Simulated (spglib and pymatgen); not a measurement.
```cif
data_As6Hg3K12
_chemical_formula_sum 'K12 Hg3 As6'
_space_group_name_H-M_alt 'R-3m :H'
_space_group_IT_number 166
_space_group_name_Hall '-R 3 2"'
_cell_length_a 5.76315
_cell_length_b 5.76315
_cell_length_c 27.86447
_cell_angle_alpha 90.000
_cell_angle_beta 90.000
_cell_angle_gamma 120.000
loop_
_atom_site_label
_atom_site_type_symbol
_atom_site_symmetry_multiplicity
_atom_site_Wyckoff_symbol
_atom_site_fract_x
_atom_site_fract_y
_atom_site_fract_z
_atom_site_occupancy
K1 K 6 c 0.00000 0.00000 0.20773 1
K2 K 6 c 0.00000 0.00000 0.38868 1
Hg1 Hg 3 a 0.00000 0.00000 0.00000 1
As1 As 6 c 0.00000 0.00000 0.08943 1
```

Problem. Compute the powder pattern for Co Kα radiation (λ = 1.79026 Å).

Solution. Simulated powder pattern, Co Kα, λ = 1.79026 Å (kinematic, ideal powder, no thermal factors, no anomalous dispersion; the 30 strongest lines at most, above 1 %, up to 2θ = 90°):

```tsv
2θ (°)	d (Å)	I/Imax (%)	hkl
11.06	9.288	41	(0003)
21.00	4.913	100	(1 0 -1 1)
21.96	4.699	46	(0 1 -1 2)
27.86	3.718	28	(0 1 -1 5)
33.61	3.096	6.5	(0009)
36.20	2.882	86	(1 1 -2 0)
36.53	2.856	11	(0 1 -1 8)
37.96	2.752	15	(1 1 -2 3)
42.22	2.486	18	(0 2 -2 1)
42.74	2.456	9.1	(2 0 -2 2)
43.17	2.433	41	(1 0 -1 10)
46.28	2.278	6.9	(2 0 -2 5)
46.69	2.259	17	(0 1 -1 11)
50.22	2.109	13	(1 1 -2 9)
54.07	1.969	11	(1 0 -1 13)
56.80	1.882	15	(2 1 -3 1)
57.22	1.869	8.2	(1 2 -3 2)
57.57	1.859	17	(0 2 -2 10)
59.35	1.808	8.0	(1 1 -2 12)
60.13	1.787	6.1	(1 2 -3 5)
60.47	1.778	8.0	(2 0 -2 11)
65.10	1.664	15	(3 0 -3 0)
66.80	1.626	6.1	(0 2 -2 13)
69.92	1.562	19	(2 1 -3 10)
69.96	1.561	4.3	(1 1 -2 15)
72.55	1.513	9.6	(1 2 -3 11)
75.30	1.465	4.4	(3 0 -3 9)+(0 3 -3 9)
76.82	1.441	9.6	(2 2 -4 0)
78.41	1.416	7.9	(2 1 -3 13)
80.70	1.383	6.1	(1 3 -4 1)
```

Coordinates from mp-29484 of the Materials Project (computed, not measured). (spglib and pymatgen; tolerance 0.01 Å.)
